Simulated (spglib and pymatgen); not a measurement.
## TbHg₂: a form to analyse

The cell below is in an arbitrary setting: basis, origin, orientation and order of atoms are not standard.

```yaml
crystal:
  lattice:
    - [-1.85979, -1.17760, -4.45634]
    - [7.83804, 0.32014, 4.95982]
    - [-2.42063, -1.95734, 1.52745]
  atoms:
    - { symbol: Hg, position: [0.00730, 0.59473, 0.19817] }
    - { symbol: Hg, position: [0.00730, 0.26140, 0.83520] }
    - { symbol: Tb, position: [0.00730, 0.92806, 0.01669] }
```

Find the space group, the conventional cell and the occupied Wyckoff positions.

Trigonal, point group -3m, Pearson symbol hP3; the primitive cell holds 3 atoms. Sites, in one of the equivalent choices of origin:

Space group P-3m1 (No. 164); a = 4.970 Å, b = 4.970 Å, c = 3.468 Å, α = 90.00°, β = 90.00°, γ = 120.00°

```tsv
atom	site	symmetry	x	y	z
Tb	1a	-3m.	0.0000	0.0000	0.0000
Hg	2d	3m.	0.6667	0.3333	0.4852
```

Coordinates from mp-1206728 of the Materials Project (computed, not measured). Analysis: spglib and pymatgen, 0.01 Å.
